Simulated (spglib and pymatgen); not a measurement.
Space group P4₁2₁2 (No. 92); a = 7.034 Å, b = 7.034 Å, c = 12.821 Å, α = 90.00°, β = 90.00°, γ = 90.00°

```tsv
atom	site	symmetry	x	y	z
Hf	8b	1	0.0008	0.8538	0.1236
Hf	8b	1	0.6521	0.0023	0.2834
Hf	4a	..2	0.1747	0.1747	0.0000
Si	8b	1	0.3531	0.2958	0.3228
Si	8b	1	0.3020	0.0486	0.1866
```

Problem. Generate every atomic position in the conventional cell.

Solution. 36 atoms, in fractional coordinates:

| atom | x | y | z |
|---|---|---|---|
| Hf | 0.0008 | 0.8538 | 0.1236 |
| Hf | 0.1462 | 0.9992 | 0.3764 |
| Hf | 0.3538 | 0.4992 | 0.8736 |
| Hf | 0.4992 | 0.3538 | 0.1264 |
| Hf | 0.5008 | 0.6462 | 0.6264 |
| Hf | 0.6462 | 0.5008 | 0.3736 |
| Hf | 0.8538 | 0.0008 | 0.8764 |
| Hf | 0.9992 | 0.1462 | 0.6236 |
| Hf | 0.0023 | 0.6521 | 0.7166 |
| Hf | 0.1521 | 0.4977 | 0.4666 |
| Hf | 0.3479 | 0.9977 | 0.7834 |
| Hf | 0.4977 | 0.1521 | 0.5334 |
| Hf | 0.5023 | 0.8479 | 0.0334 |
| Hf | 0.6521 | 0.0023 | 0.2834 |
| Hf | 0.8479 | 0.5023 | 0.9666 |
| Hf | 0.9977 | 0.3479 | 0.2166 |
| Hf | 0.1747 | 0.1747 | 0.0000 |
| Hf | 0.3253 | 0.6747 | 0.2500 |
| Hf | 0.6747 | 0.3253 | 0.7500 |
| Hf | 0.8253 | 0.8253 | 0.5000 |
| Si | 0.1469 | 0.7958 | 0.9272 |
| Si | 0.2042 | 0.8531 | 0.5728 |
| Si | 0.2958 | 0.3531 | 0.6772 |
| Si | 0.3531 | 0.2958 | 0.3228 |
| Si | 0.6469 | 0.7042 | 0.8228 |
| Si | 0.7042 | 0.6469 | 0.1772 |
| Si | 0.7958 | 0.1469 | 0.0728 |
| Si | 0.8531 | 0.2042 | 0.4272 |
| Si | 0.0486 | 0.3020 | 0.8134 |
| Si | 0.1980 | 0.5486 | 0.0634 |
| Si | 0.3020 | 0.0486 | 0.1866 |
| Si | 0.4514 | 0.8020 | 0.4366 |
| Si | 0.5486 | 0.1980 | 0.9366 |
| Si | 0.6980 | 0.9514 | 0.6866 |
| Si | 0.8020 | 0.4514 | 0.5634 |
| Si | 0.9514 | 0.6980 | 0.3134 |

Structure: Materials Project mp-17216, relaxed with DFT. Analysis: spglib and pymatgen, 0.01 Å.
